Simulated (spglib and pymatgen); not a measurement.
## Y₃Ni₇B₂: one structure

Y3Ni7B2: hexagonal, a = 5.0786 Å, b = 5.0786 Å, c = 14.2566 Å, α = 90.00°, β = 90.00°, γ = 120.00°.

Task: Compute d for (-1 -2 3) and (0 -1 2) and their interplanar angle.

Result: d(-1 -2 3) = 1.569 Å, d(0 -1 2) = 3.743 Å, angle between normals 21.2°; both lie in the zone [-1 2 1].

Task: Compute d for (2 -1 1) and (-1 1 2) and their interplanar angle.

Result: d(2 -1 1) = 2.500 Å, d(-1 1 2) = 3.743 Å, angle between normals 129.3°; both lie in the zone [-3 -5 1].

Task: Compute d for (3 -1 1) and (0 2 -1) and their interplanar angle.

Result: d(3 -1 1) = 1.651 Å, d(0 2 -1) = 2.173 Å, angle between normals 80.3°; both lie in the zone [-1 3 6].

Structure: Materials Project mp-1192116, relaxed with DFT. Analysis: spglib and pymatgen, 0.01 Å.
